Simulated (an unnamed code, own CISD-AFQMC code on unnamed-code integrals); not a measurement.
CHNO, SMILES `N=C=O` (charge 0, multiplicity 1).

Cartesian coordinates (Å):
```xyz
4

N     -0.6696     0.3044    -0.2564
C      0.4902     0.0353    -0.0507
O      1.6355    -0.1065     0.0739
H     -1.4562    -0.2332     0.0610
```
Charge 0, multiplicity 1.

Frozen-core energies in cc-pVDZ from the unnamed code at a geometry from PBE0-D3(BJ)/def2-TZVP; the HF reference has <S^2> = 0.00 and the T1 diagnostic is 0.019.

```csv
level,energy (Ha)
HF,-167.77899
MP2,-168.24364
CCSD,-168.24793
```

Task: Estimate the energies of CCSD(T), CCSDT, CCSDT(Q), phaseless AFQMC, CISD trial (own CISD-AFQMC code on the unnamed code integrals; ±0.40 mHa) and CCSDTQ, and give each level's difference from CCSDTQ.

Result: 
```
level                                                                             energy (Ha)  difference from CCSDTQ (mHa)
--------------------------------------------------------------------------------  -----------  ----------------------------
MP2                                                                                -168.24364                         24.85
CCSD                                                                               -168.24793                         20.57
CCSD(T)                                                                            -168.26644                          2.05
CCSDT                                                                              -168.26684                          1.65
CCSDT(Q)                                                                           -168.26877                         -0.28
phaseless AFQMC, CISD trial (own CISD-AFQMC code on the unnamed code integrals; ±0.40 mHa)   -168.26831                          0.18
CCSDTQ                                                                             -168.26849                          0.00
```
